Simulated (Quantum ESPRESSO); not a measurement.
Field gradients of Ca₃SbP from a PBE PAW density (pw.x of a modified build of Quantum ESPRESSO, JTH datasets) with the all-electron reconstruction of Petrilli and co-workers, 20 Ha, k-mesh 4×4×4 through Γ:

```
CELL_PARAMETERS angstrom
      5.38244     0.00000     0.00000
      0.00000     5.38244     0.00000
      0.00000     0.00000     5.38244
ATOMIC_POSITIONS crystal
  Ca 0.00000 0.50000 0.50000
  Ca 0.50000 0.00000 0.50000
  Ca 0.50000 0.50000 0.00000
  Sb 0.00000 0.00000 0.00000
  P  0.50000 0.50000 0.50000
```
The cell comes from the Materials Project (a computed structure). It is Ca3SbP in Pm-3m; whether this form has been observed was not checked. Stability against distortions was not tested.

Vzz is the sum of three terms, each taken along its main axis: the smooth valence density, the ions (nucleus and frozen core) with the augmentation charges of all other spheres, and the all-electron minus smooth density in the atom's own sphere. The split hangs on the datasets.  Cores are frozen. Ca had no test against all-electron runs.

```json
[
 {"site": "Ca (atoms 1, 2, 3)", "smooth valence density": "-0.172", "ions and other spheres": "0.173", "own sphere": "…", "Vzz (a.u.)": "…"}
]
```

What belongs in the gaps?


- Ca (atoms 1, 2, 3), own sphere: -0.838
- Ca (atoms 1, 2, 3), Vzz (a.u.): -0.837
